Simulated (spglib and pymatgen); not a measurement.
The cell below is in an arbitrary setting: basis, origin, orientation and order of atoms are not standard.

```xyz
40
Lattice="-5.9984 4.5114 0.0000 5.9984 0.0000 0.0000 5.9984 4.5114 -14.7056" Properties=species:S:1:pos:R:3 pbc="T T T"
B      1.9532     2.3032    -5.5527
B      4.9524     6.8146   -10.0408
B      9.9827     4.5589   -12.9054
B      0.9851     4.5589    -2.6880
H      7.3500     3.7500    -9.5599
H      6.8335     6.8146   -14.5892
H      0.9887     2.3032    -4.7836
H      4.0299     5.5492   -13.6260
H      3.9879     6.8146   -10.8099
H      1.9076     5.8243    -6.2732
H      4.9068     5.8243    -9.3202
H      0.0097     6.8146   -10.6731
H     -0.0707     4.5589    -3.3204
H      4.5859     1.4943    -2.2072
H      4.9488     4.5589   -12.1363
H     -1.4125     3.1121    -2.2072
H      1.3516     5.3678    -9.5599
H      4.9068     3.2935    -9.3202
H      3.0089     2.3032    -4.9203
H      2.1032     4.5589    -8.3570
H      1.0307     1.0378    -1.9675
H     -2.1641     2.3032    -1.0042
H      1.0307     3.5687    -1.9675
H      1.9496     4.5589    -3.4571
H      4.3508     3.7500    -6.0335
H     -1.6476     5.3678    -6.0335
H      4.0299     8.0800   -13.6260
H      8.9270     4.5589   -12.2731
H      1.5867     7.6235   -13.3863
H      1.9076     3.2935    -6.2732
H      5.1024     4.5589    -7.2365
H      7.5851     6.0057   -13.3863
Li     0.7481     4.5589    -5.1909
Li     2.1901     2.3032    -3.0498
Li     5.1894     6.8146   -12.5437
Li     3.7473     4.5589   -10.4026
N      6.9871     6.8146   -13.5760
N      4.9488     4.5589    -6.2232
N      1.9496     4.5589    -9.3702
N      3.9879     2.3032    -2.0175
```

Question: Determine the space group and list the independent atoms.

Answer: Orthorhombic, point group mmm, Pearson symbol oP40; the primitive cell holds 40 atoms. Sites, in one of the equivalent choices of origin:

Space group Pnma (No. 62); a = 5.9984 Å, b = 4.5114 Å, c = 14.7056 Å, α = β = γ = 90.00°

| atom | site | symmetry | x | y | z |
|---|---|---|---|---|---|
| Li | 4c | .m. | 0.1202 | 0.2500 | 0.4272 |
| B | 4c | .m. | 0.0807 | 0.2500 | 0.5974 |
| H | 4c | .m. | 0.3943 | 0.2500 | 0.2881 |
| H | 8d | 1 | 0.0196 | 0.0707 | 0.1301 |
| H | 4c | .m. | 0.2433 | 0.7500 | 0.0544 |
| H | 4c | .m. | 0.0801 | 0.7500 | 0.4549 |
| H | 8d | 1 | 0.0731 | 0.0305 | 0.6464 |
| N | 4c | .m. | 0.4199 | 0.2500 | 0.3570 |

The structure is the DFT-relaxed one (GGA, GGA+U or r2SCAN) of Materials Project entry mp-1203555. By spglib and pymatgen, symprec 0.01 Å.
